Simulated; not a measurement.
# Rb2NiO2: the g tensor from first principles

Wanted: g, the zero-field splitting and the hyperfine couplings of Rb2NiO2.

Calculated with an electronic-structure code; DFT, PBE+U, plane-wave PAW, PAW set soft_2, collinear spin, scalar-relativistic.

**1. Starting point**

It takes space group I4/mmm (No. 139, tetragonal). Conventional cell: a = 4.166 Å, b = 4.166 Å, c = 13.146 Å, α = 90.00°, β = 90.00°, γ = 90.00°. Rb has 5 O at 2.86 to 2.97 Å nearest. Nearest to Ni lie 2 O at 1.67 Å. Nearest to O lie 1 Ni at 1.67 Å and 5 Rb at 2.86 to 2.97 Å. Farther neighbours and most contacts between anions are not listed.

The structure is an entry of the Crystallography Open Database.

The primitive cell that is run holds one Ni ion, whose images are parallel to it.

**2. Spin density and spin-orbit coupling**

One collinear run gives the spin density, also at the nuclei; a second pass then couples the two spin channels by spin-orbit coupling for several directions of the moment, which gives orbital moments and direction energies. U = 5 eV on Ni is meant to offset the tendency of semilocal functionals to spread the spin.

The input, input.yaml:

```yaml
crystal:
  lattice:
    - [-2.083, 2.083, 6.573]
    - [2.083, -2.083, 6.573]
    - [2.083, 2.083, -6.573]
  atoms:
    - { symbol: Rb, position: [0.6549, 0.6549, 0.0] }
    - { symbol: Rb, position: [0.3451, 0.3451, 0.0] }
    - { symbol: Ni, position: [0.0, 0.0, 0.0], spin: 2.0 }
    - { symbol: O, position: [0.8727, 0.8727, 0.0] }
    - { symbol: O, position: [0.1273, 0.1273, 0.0] }
magnetization:
  spin_polarized: true
kpoints:
  mp_grid: { grid: [6, 6, 6] }
scf:
  lower_state_search: "off"
  occupations: { method: fermi_dirac, width: 0.01 }
hamiltonian:
  xc: pbe
  hubbard: [{ species: Ni, l: d, u_eff: 5 }]
output:
  efg:
    contact_densities: true
    quadrupole_moments_barn: { Rb: 0.1335, Ni: 0.162, O: -0.02558 }
  forces: true
  eigenstates:
    nscf_kmesh: { grid: [6, 6, 6] }
    top_band: c59
    magnetocrystalline_anisotropy:
      directions:
# [... lines on directions and stored grids left out ...]
```

The run is started by

```
$ dft run input.yaml --threads 2 --pin off --max-ram 5120MiB --backend cpu --events-out ev --progress --plain --runs-dir out
```

Numbers of over 12 decimals in the logs are rounded to 6 here.

Log:

```text
basis.fft_grid_basis auto: the FFT boxes are laid along the combinations [[1, -1, 0], [0, 1, 0], [1, 0, 1]] of the cell's own vectors, 5.892, 7.203 and 4.166 Å long. The dense box has 40×50×30 points. Along the cell's own vectors, as sized, it would have 50×50×50, 2.08 times as many. Of the 16 symmetry operations that the crystal satisfies within crystal.symmetry.tolerance (time reversal apart; of a slab, those that  [...]
[...]
Rb: output.efg is read without spin–orbit coupling, which moves field gradients at and beside such atoms by some per cent and up to a factor of two; PAW files take it under magnetization.noncollinear and magnetization.spin_orbit
Engine: dft, x86_64-unknown-linux-gnu
Pseudopotentials: kind: paw
Pseudopotential: Rb, paw, valence charge 9, recommended cutoff 420 eV (normal), Rb.paw
Pseudopotential: Ni, paw, valence charge 18, recommended cutoff 420 eV (normal), Ni.paw
Pseudopotential: O, paw, valence charge 6, recommended cutoff 420 eV (normal), O.paw
Functional definition: PBE
  parameter kappa = 0.804
  parameter beta = 0.066725
  exchange = pbe_x(kappa = kappa, mu = beta*pi^2/3)
  correlation = pbe_c(beta = beta)
Crystal: 5 atoms, lattice volume = 114.078 Å³
Basis set: ecut = 420 eV, 2201 PW (Γ), FFT grids on a1−a2, a2, a1+a3, exchange–correlation on 80×100×60 points (8 copies of the dense FFT grid, shifted against one another)
Bands: 30, of which v1, the nominal top of the filled ones, is band 24 counted from 1 (23 counted from 0)
Symmetry: 16 space group operations
Space group: I4/mmm (ITA 139), of the structure as read, at distance tolerance 4.8e-5 Å
Magnetic group: BNS 139.531 (UNI 1191), of the structure as read, at distance tolerance 4.8e-5 Å
k-points: 30 of 216
Non-local potential: Rb, projectors of the file, l = 0: 3, l = 1: 2, l = 2: 2
Non-local potential: Ni, projectors of the file, l = 0: 3, l = 1: 2, l = 2: 3, l = 3: 1
Non-local potential: O, projectors of the file, l = 0: 2, l = 1: 2, l = 2: 1
PAW form: soft (Blöchl's): semilocal exchange-correlation on the pseudo side does not see the compensation charge
PAW one-centre angular grid: Rb, 110 points (default); XC on 64 Gauss nodes
PAW one-centre angular grid: Ni, 590 points (default); XC on 64 Gauss nodes
PAW one-centre angular grid: O, 110 points (default); XC on 64 Gauss nodes
Initial density: superposition of atomic densities (chi_scale 0.1, normalization cell, long waves kept (reshape's long-wave potential 0.06 eV rms))
Starting moments: Σ|m| = 2 μB on 1 of 5 sites
Initial wavefunctions: pseudopotential atomic-orbital guess
Functional: x = pbe(κ = 0.804, μ = 0.219515), c = pbe(β = 0.066725)
SCF iter   1: F=—  HF=-13508.137363 eV  |F-HF|=—  |Δ(HF+E_count)|=         —  Δρ=8.37e-2 (↑2.70e-2 ↓8.37e-2)  dr2=8.45e0  dr2_m=1.56e0  M=2.000 μB ∫|m|=2.218 μB  β_m=0.30  ethr=3.10e-3  ⟨swp⟩=7.8  Hψ=8382  notcnv=0
preconditioner: auto → Resta (q_TF=auto, 2.362 Å⁻¹)  ε∞=4.4  [insulator: Δε(μ)=0.360 eV  Ē_g=11.268 eV  σ=0.010 eV  W_gap=1.00  n_scr=32 (ndim 8)  ℏωp=20.9 eV  f_vac=0.000  D(μ)=0.00/eV (n_scr^D=0)  ε∞_Penn≈4.4]
spin=Collinear: Resta preconditioning applied to the charge; magnetization (m = ρ↑ − ρ↓) channel mixes plain (no charge-response kernel on spin).
SCF iter   2: F=—  HF=-13507.634248 eV  |F-HF|=—  |Δ(HF+E_count)|=   5.03e-1  Δρ=4.26e-2 (↑3.31e-2 ↓4.26e-2)  dr2=3.28e0  dr2_m=4.14e-1  M=2.000 μB ∫|m|=2.330 μB  β_m=0.30  ethr=3.10e-3  ⟨swp⟩=3.0  Hψ=4464  notcnv=0  defer=80
SCF iter   3: F=—  HF=-13507.696062 eV  |F-HF|=—  |Δ(HF+E_count)|=   6.18e-2  Δρ=3.31e-2 (↑1.63e-2 ↓3.31e-2)  dr2=7.70e-1  dr2_m=4.29e-1  M=2.000 μB ∫|m|=2.267 μB  β_m=0.30  ethr=3.10e-3  ⟨swp⟩=2.9  Hψ=3258  notcnv=0  defer=72
Mixer restart at iter 3: flushing history
spin-set hold released at iteration 3 (the charge has settled, or the pull on large starting moments outlasts its swing): the magnetisation degrees of freedom join the quasi-Newton model from the next iteration; the mixer history was flushed
SCF iter   4: F=—  HF=-13507.822030 eV  |F-HF|=—  |Δ(HF+E_count)|=   1.26e-1  Δρ=2.09e-2 (↑1.44e-2 ↓2.09e-2)  dr2=4.82e-1  dr2_m=1.82e-1  M=2.000 μB ∫|m|=2.261 μB  β_m=0.61  ethr=1.61e-3  ⟨swp⟩=2.0  Hψ=2543  notcnv=0  defer=72
SCF iter   5: F=—  HF=-13508.272355 eV  |F-HF|=—  |Δ(HF+E_count)|=   4.50e-1  Δρ=3.93e-2 (↑1.16e-2 ↓3.93e-2)  dr2=2.07e0  dr2_m=2.16e-1  M=2.000 μB ∫|m|=2.213 μB  β_m=0.36  ethr=1.00e-3  ⟨swp⟩=4.0  Hψ=3801  notcnv=0  defer=74  recentre
SCF iter   6: F=—  HF=-13508.001692 eV  |F-HF|=—  |Δ(HF+E_count)|=   2.71e-1  Δρ=4.37e-3 (↑2.93e-3 ↓4.37e-3)  dr2=3.66e-2  dr2_m=7.28e-3  M=2.000 μB ∫|m|=2.230 μB  β_m=0.64  ethr=1.00e-3  ⟨swp⟩=2.9  Hψ=4095  notcnv=0  defer=76
SCF iter   7: F=—  HF=-13508.026055 eV  |F-HF|=—  |Δ(HF+E_count)|=   2.44e-2  Δρ=1.40e-3 (↑1.08e-3 ↓1.40e-3)  dr2=8.12e-3  dr2_m=9.37e-5  M=2.000 μB ∫|m|=2.213 μB  β_m=0.63  ethr=7.62e-5  ⟨swp⟩=3.1  Hψ=3742  notcnv=0  defer=76
SCF iter   8: F=—  HF=-13508.027038 eV  |F-HF|=—  |Δ(HF+E_count)|=   9.83e-4  Δρ=5.37e-4 (↑5.37e-4 ↓3.28e-4)  dr2=4.35e-4  dr2_m=6.18e-5  M=2.000 μB ∫|m|=2.209 μB  β_m=0.69  ethr=1.69e-5  ⟨swp⟩=2.9  Hψ=2775  notcnv=0  defer=76
SCF iter   9: F=—  HF=-13508.027386 eV  |F-HF|=—  |Δ(HF+E_count)|=   3.48e-4  Δρ=5.89e-4 (↑1.51e-4 ↓5.89e-4)  dr2=5.09e-4  dr2_m=6.54e-5  M=2.000 μB ∫|m|=2.207 μB  β_m=0.69  ethr=9.07e-7  ⟨swp⟩=2.2  Hψ=3430  notcnv=0  defer=76
SCF iter  10: F=—  HF=-13508.027512 eV  |F-HF|=—  |Δ(HF+E_count)|=   1.26e-4  Δρ=1.15e-4 (↑2.64e-5 ↓1.15e-4)  dr2=1.96e-5  dr2_m=3.53e-6  M=2.000 μB ∫|m|=2.207 μB  β_m=0.85  ethr=9.07e-7  ⟨swp⟩=2.0  Hψ=2716  notcnv=0  defer=76
SCF iter  11: F=—  HF=-13508.027513 eV  |F-HF|=—  |Δ(HF+E_count)|=   9.05e-7  Δρ=3.39e-5 (↑6.83e-6 ↓3.39e-5)  dr2=1.12e-6  dr2_m=2.67e-7  M=2.000 μB ∫|m|=2.207 μB  β_m=0.86  ethr=4.09e-8  ⟨swp⟩=2.0  Hψ=2359  notcnv=0  defer=76
SCF iter  12: F=—  HF=-13508.027513 eV  |F-HF|=—  |Δ(HF+E_count)|=   1.89e-7  Δρ=2.08e-5 (↑4.00e-6 ↓2.08e-5)  dr2=4.86e-7  dr2_m=8.78e-8  M=2.000 μB ∫|m|=2.207 μB  β_m=0.93  ethr=2.33e-9  ⟨swp⟩=2.4  Hψ=2777  notcnv=0  defer=76
iter 13 met the thresholds in force, and the SCF goes on: an eigenvalue changes by 0.74 meV, over its tolerance of 0.50 meV (output.eigenvalues, Limitations)
SCF iter  13: F=-13508.027513 eV  HF=-13508.027513 eV  |F-HF|=9.12e-9  |Δ(HF+E_count)|=   6.22e-9  Δρ=2.57e-6 (↑2.57e-6 ↓1.38e-6)  dr2=1.37e-8  dr2_m=4.71e-10  M=2.000 μB ∫|m|=2.207 μB  β_m=0.96  ethr=2.08e-10  ⟨swp⟩=14.0  Hψ=13829  notcnv=0
iter 14 met the thresholds in force, and the SCF goes on: an eigenvalue changes by 0.16 meV, over its tolerance of 0.07 meV (output.eigenvalues, Limitations)
SCF iter  14: F=-13508.027513 eV  HF=-13508.027513 eV  |F-HF|=3.32e-9  |Δ(HF+E_count)|=   2.90e-9  Δρ=1.83e-6 (↑3.16e-7 ↓1.83e-6)  dr2=4.66e-9  dr2_m=6.83e-10  M=2.000 μB ∫|m|=2.207 μB  β_m=1.00  ethr=2.85e-11  ⟨swp⟩=5.9  Hψ=10514  notcnv=0
Mixer restart at iter 14: flushing history
SCF iter  15: F=-13508.027513 eV  HF=-13508.027513 eV  |F-HF|=1.35e-7  |Δ(HF+E_count)|=   1.84e-8  Δρ=8.72e-6 (↑3.33e-6 ↓8.72e-6)  dr2=1.44e-7  dr2_m=8.19e-9  M=2.000 μB ∫|m|=2.207 μB  β_m=1.00  ethr=9.70e-12  ⟨swp⟩=2.4  Hψ=3188  notcnv=0  κ⁻¹=1.0e0(r=1)
SCF iter  16: F=-13508.027513 eV  HF=-13508.027513 eV  |F-HF|=2.70e-9  |Δ(HF+E_count)|=   1.82e-8  Δρ=1.34e-6 (↑5.26e-7 ↓1.34e-6)  dr2=2.79e-9  dr2_m=2.19e-10  M=2.000 μB ∫|m|=2.207 μB  ethr=9.70e-12  ⟨swp⟩=6.0  Hψ=11025  notcnv=0
SCF 1 converged in 16 iterations: F = -13508.027513 eV  dr2 = 2.79e-9
  greatest PAW one-centre occupation: 1.001 electrons in one spin orbital (limit 2), on the Ni atom at site 2 (counted from 0), in its partial waves of l = 1
NSCF: frozen V_eff on 30 k-points
Magnetocrystalline anisotropy: 0 of 30 k-points coupled
Magnetocrystalline anisotropy: 30 of 30 k-points coupled
SCF converged after 16 iterations
an eigenvalue changed by more than its tolerance at an iteration that met the thresholds in force, so the SCF went on 2 times, its first undamped step at iteration 14: the last check found none over its tolerance
Magnetization: 2.0000 μB (25.0000 up, 23.0000 down)
Absolute magnetization: 2.2063 μB (∫|ρ↑−ρ↓|, with the PAW one-centre terms)
Spin contamination: 0.0085 ħ² per cell (⟨S²⟩ above its minimum at these occupations)
Per-site moments (μB) at R_I (Å): [(0.00277392, 1.181070), (0.00277392, 1.181070), (1.308294, 0.6903128925), (0.235888, 0.6903128925), (0.235888, 0.6903128925)]
Free energy (F): -13508.027513 eV
Harris-Foulkes:  -13508.027513 eV  (|F-HF|=2.70e-9)
Internal energy: -13508.027513 eV  (E = F + TS)
E sigma→0 (E₀):  -13508.027513 eV
Fermi energy:    5.622193 eV
[...]
--- Forces (eV/Å), atoms counted from 1 ---
  atom   1  Rb    -0.00000000     0.00000000    -0.07618819
  atom   2  Rb     0.00000000     0.00000000     0.07618819
  atom   3  Ni     0.00000000     0.00000000     0.00000000
  atom   4  O      0.00000000     0.00000000    -1.43737239
  atom   5  O     -0.00000000     0.00000000     1.43737239
  max |Σ_I F_I| component: 2.22e-16 eV/Å
--- PAW observables at the nuclei: V_zz in 10²¹ V/m², potentials from the cell's mean, atoms counted from 1 ---
  atom   1  Rb V_zz =    +3.229990   η = 0.0000   by run symmetry: allowed   C_q = +10.4265 MHz
            electrostatic potential = -5305.124094 V   contact ρ = 361971.339461 e/Å³   contact ρ_s (e/Å³): all electrons +0.025566, valence +0.025426
  atom   2  Rb V_zz =    +3.229990   η = 0.0000   by run symmetry: allowed   C_q = +10.4265 MHz
            electrostatic potential = -5305.124094 V   contact ρ = 361971.339461 e/Å³   contact ρ_s (e/Å³): all electrons +0.025566, valence +0.025426
  atom   3  Ni V_zz =    +1.135635   η = 0.0000   by run symmetry: allowed   C_q = +4.4484 MHz
            electrostatic potential = -3564.075103 V   contact ρ = 130423.171764 e/Å³   contact ρ_s (e/Å³): all electrons -2.290101, valence +1.800645
  atom   4  O  V_zz =    -0.425541   η = 0.0000   by run symmetry: allowed   C_q = +0.2632 MHz
            electrostatic potential = -621.228780 V   contact ρ = 2158.356067 e/Å³   contact ρ_s (e/Å³): all electrons +0.119467, valence +0.541688
  atom   5  O  V_zz =    -0.425541   η = 0.0000   by run symmetry: allowed   C_q = +0.2632 MHz
            electrostatic potential = -621.228780 V   contact ρ = 2158.356067 e/Å³   contact ρ_s (e/Å³): all electrons +0.119467, valence +0.541688
--- Band table (eV; the first three rows and the last of 60) ---
[...]
Occupation matrices written to <dir>
```

The job ended after 38 s (2 threads of Intel Xeon Platinum 8559C (Emerald Rapids), shared host; peak memory 0.75 GiB; 75 s of CPU time).

The cell carries 2.00 μB, S = 1 on each ion. Ni (atom 3) has 2 O at 1.67 Å round it and 1.31 μB in its sphere.

The spin-orbit pass, by direction of the magnetisation (its table summed over the atoms):

```
direction  energy (meV)  orbital moment (μB)  on atom 3 (μB)
  [1 0 0]        0.0000               0.1704          0.1660
  [0 1 0]        0.0000               0.1704          0.1660
  [0 0 1]        1.3441               0.0084          0.0182
  [1 1 0]        0.0000               0.1704          0.1660
  [1 0 1]        0.6718               0.0894          0.0921
  [0 1 1]        0.6718               0.0894          0.0921
  [1 1 1]        0.4478               0.1164          0.1168
```

With g(n) = 2.0023 + L(n)/S, L and S summed over the cell's ions (S = 1), fitted to a symmetric tensor and averaged over the point group, the principal values are:

```
     g  axis x  axis y  axis z
2.0107    0.00    0.00    1.00
2.1727    0.00    1.00    0.00
2.1727    1.00    0.00    0.00
```

The direction energies per ion, fitted to a tensor and divided by S(S − 1/2), give D = +21.7 cm⁻¹ (+650 GHz).

Isotropic hyperfine couplings from the spin density at the nuclei:

```
atom  nucleus  atoms with this value  A_iso (MHz)
   3     ⁶¹Ni                      1         67.8
   4      ¹⁷O                      2         -5.4
   1     ⁸⁷Rb                      2          2.8
```

The ion's own value rests on core polarisation and comes out too small in this program at this level.

**3. Levels and settings side by side**

No level is known beforehand to be right for these quantities, so the functional, U and numerical settings are varied. All functionals run on PAW datasets made for PBE.

Times are on 2 threads of Intel Xeon Platinum 8559C (Emerald Rapids), shared host.

```
                         run   mesh  time  moment (μB)      g₁      g₂      g₃  D (MHz)  A_iso ⁶¹Ni (MHz)  A_iso ¹⁷O (MHz)
               PBE+U Ni 5 eV  6×6×6  38 s         2.00  2.0107  2.1727  2.1727    6.5e5              67.8             -5.4
                         PBE  6×6×6  34 s         2.00  2.0082  2.1128  2.1128    7.3e5              63.9             -6.2
               PBE+U Ni 7 eV  6×6×6  34 s         2.00  2.0119  2.2051  2.2051    6.3e5              67.4             -4.6
                      r2SCAN  6×6×6  28 s         2.00  2.0067  2.0881  2.0881    4.7e5              65.3            -16.5
PBE+U Ni 5 eV, cutoff 750 eV  6×6×6  51 s         2.00  2.0106  2.1722  2.1722    6.5e5              67.9             -5.4
```

**4. A run with a fault**

One setting is now spoilt on purpose, to see whether the program objects and how far the results move.

input.yaml: that of step 2 with these lines changed.

```diff
@@ -21,2 +21,3 @@
   hubbard: [{ species: Ni, l: d, u_eff: 5 }]
+  pseudopotentials: { kind: nc }
 output:
```

Log:

```text
Error: 2 input errors — fix all and re-run
```

Wall time 0.02 s (2 threads); peak memory 0.044 GiB.

The program refused the input. The fault: these files carry no all-electron waves for contact densities or the pass. The fix: use PAW datasets.

**5. Summary of results**

| Quantity | Value |
| --- | --- |
| spin | S = 1 on Ni (as for Ni²⁺ d⁸), 2 O at 1.67 Å |
| g | ⊥ 2.1727, ∥ 2.0107 |
| D | +21.7 cm⁻¹ (+650 GHz) |
| A_iso on Ni, atom 3 | 67.8 MHz (⁶¹Ni) |
| A_iso on O, atom 4 | -5.4 MHz (¹⁷O), unsettled: -16.5 to -4.6 over the runs |
| A_iso on Rb, atom 1 | 2.8 MHz (⁸⁷Rb), unsettled: -13.2 to 3.8 over the runs |

What this shows: As a paramagnet of local spins, Rb2NiO2 has S = 1 on each ion and g = ⊥ 2.1727, ∥ 2.0107, with D = +21.7 cm⁻¹ (+650 GHz) (PBE+U Ni 5 eV); the run puts the contact coupling on Ni at 68 MHz. The shift is positive: in a shell more than half full the orbital moment adds to the spin. D > 0: the spin prefers the plane across the main axis. The mean g shift is +0.076 at U = 0 eV, +0.116 at U = 5 eV and +0.138 at U = 7 eV. The run with cutoff 750 eV moves g by 0.0005. Over the levels the principal g values move by up to 0.1170. Over the levels whose D holds up it spans +15.6 cm⁻¹ (+469 GHz) to +24.4 cm⁻¹ (+732 GHz). Forces of up to 1.4 eV/Å remain on the given positions, so the site's shape, and with it g and the couplings, may be off. Orbital moments are counted in the atomic spheres alone, and such calculations usually give late ions like this one too small a g shift. The contact coupling of a d ion comes from core polarisation, which the runs underestimate, at times by more than half, by the functional and perhaps by the program's treatment of the core; the orbital part of the hyperfine coupling isn't included. The parallel pattern is a device, not a claim about the crystal's order. In it the couplings also hold the fields sent by neighbouring ions, which cancel in part in other patterns, so they aren't those of a dilute ion. In a concentrated magnet the direction energies also hold anisotropic exchange.

[Logs are printed without paths, hosts, clocks, repeated set-up lines and the standing remarks that a program may print on its own settings, such as how far it seeks lower states.]

[Hosts, paths, dates, database ids (printed as entryN), source tags and the programs' standing remarks are cut or masked in the printed files.]

[A later check with an all-electron program, on Mn²⁺ in one crystal, gave about the same coupling, so for Mn the shortfall against experiment is probably not the program's treatment of the core; other ions were not checked so.]
